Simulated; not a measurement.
Worked example: self-consistent single point of ZnS (P3m1, 4 atoms in the cell) in the unnamed code.

Method of the run: PBEsol, default PAW files made with PBE (plane waves; the unnamed code).

The change in words: lattice scaled by 0.98; kpoints.mp_grid.grid: 8 8 4 → 14 14 8. Reference geometry:
```
CELL_PARAMETERS angstrom
      1.90045    -3.29168     0.00000
      1.90045     3.29168     0.00000
      0.00000     0.00000     6.22870
ATOMIC_POSITIONS crystal
  Zn 0.66667 0.33333 0.50803
  Zn 0.33333 0.66667 0.00000
  S  0.66667 0.33333 0.87500
  S  0.33333 0.66667 0.37500
```

Reference input (self-consistent single point, DFT, PBEsol, plane waves, default PAW files made with PBE): basis.ecutwfc = 420 eV; kpoints.mp_grid.grid = 8 8 4; hamiltonian.xc = pbesol; hamiltonian.pseudopotentials = {kind: paw} (the program's default PAW files); scf.occupations.method = fermi_dirac; scf.occupations.width = 0.02 eV. This run's input differs from it in these lines:

Input for the unnamed code:
```diff
@@ -3,5 +3,5 @@
   lattice:
-    - [1.90045000, -3.29167600, 0.00000000]
-    - [1.90045000, 3.29167600, 0.00000000]
-    - [0.00000000, 0.00000000, 6.22870000]
+    - [1.86244100, -3.22584200, 0.00000000]
+    - [1.86244100, 3.22584200, 0.00000000]
+    - [0.00000000, 0.00000000, 6.10412600]
   atoms:
@@ -15,3 +15,3 @@
   mp_grid:
-    grid: [8, 8, 4]
+    grid: [14, 14, 8]
 hamiltonian:
```

Output (repeated stretches shortened):

```
SCF iter   1: F=—  HF=-8334.824487 eV  |F-HF|=—  |Δ(HF+E_count)|=         —  Δρ=5.61e-3  dr2=2.42e-2  ethr=1.77e-3  ⟨swp⟩=6.3  Hψ=18380  notcnv=0
all-band conjugate gradients solve this SCF's bands
preconditioner: auto → Resta (q_TF=auto, 2.423 Å⁻¹)
SCF iter   2: F=—  HF=-8334.818244 eV  |F-HF|=—  |Δ(HF+E_count)|=   6.24e-3  Δρ=2.06e-3  dr2=5.18e-3  ethr=6.73e-5  ⟨swp⟩=2.5  Hψ=8346  notcnv=0
   [... lines left out ...]
SCF iter   5: F=—  HF=-8334.816774 eV  |F-HF|=—  |Δ(HF+E_count)|=   1.61e-5  Δρ=8.24e-5  dr2=7.91e-6  ethr=2.77e-7  ⟨swp⟩=3.0  Hψ=6993  notcnv=0
SCF iter   6: F=—  HF=-8334.816779 eV  |F-HF|=—  |Δ(HF+E_count)|=   4.82e-6  Δρ=4.36e-5  dr2=1.05e-6  ethr=2.20e-8  ⟨swp⟩=2.0  Hψ=6720  notcnv=0
SCF iter   7: F=—  HF=-8334.816780 eV  |F-HF|=—  |Δ(HF+E_count)|=   7.82e-7  Δρ=3.25e-5  dr2=4.72e-7  ethr=2.90e-9  ⟨swp⟩=2.0  Hψ=6384  notcnv=0
SCF iter   8: F=-8334.816779 eV  HF=-8334.816779 eV  |F-HF|=5.09e-8  |Δ(HF+E_count)|=   2.23e-7  Δρ=7.29e-6  dr2=3.61e-8  ethr=2.78e-10  ⟨swp⟩=3.0  Hψ=16578  notcnv=0
SCF 1 converged in 8 iterations: F = -8334.816779 eV  dr2 = 3.61e-8
Free energy (F): -8334.816779 eV
Internal energy: -8334.816779 eV  (E = F + TS)
E sigma→0 (E₀):  -8334.816779 eV
Fermi energy:    7.897010 eV
--- Forces (eV/Å), atoms counted from 1 ---
  atom   1  Zn    -0.00000000     0.00000000    -0.44752064
  atom   2  Zn     0.00000000    -0.00000000     0.12589950
  atom   3  S      0.00000000     0.00000000     0.25601798
  atom   4  S      0.00000000     0.00000000     0.06561508
--- Stress (GPa, compression-positive) ---
        3.606968       0.000000       0.000000
        0.000000       3.606968       0.000000
        0.000000       0.000000       5.270264
  P = ⅓ Tr σ = 4.1614 GPa (41.614 kbar)
  The stress holds the Pulay correction. Without it, at fixed plane waves, as pw.x and ABINIT print it: P = 4.0880 GPa
```

The run converged in 8 iterations. Against the reference run the free energy goes up by 10.3 meV/atom, the pressure goes from -0.99 to 4.16 GPa, the largest force goes from 0.395 to 0.448 eV/Å and the gap on the mesh goes from 2.077 to 2.352 eV.

The starting cell has typed, rounded lattice constants, without a prior relaxation at this level. Its lattice was rescaled by up to half a per cent. One atom was moved a little off its site on purpose. For this run, on top of that: lattice scaled by 0.98. With a pressure of about 4 GPa the cell is away from its equilibrium volume at this level. The unnamed code's pressure includes its estimate of the finite-basis (Pulay) stress.
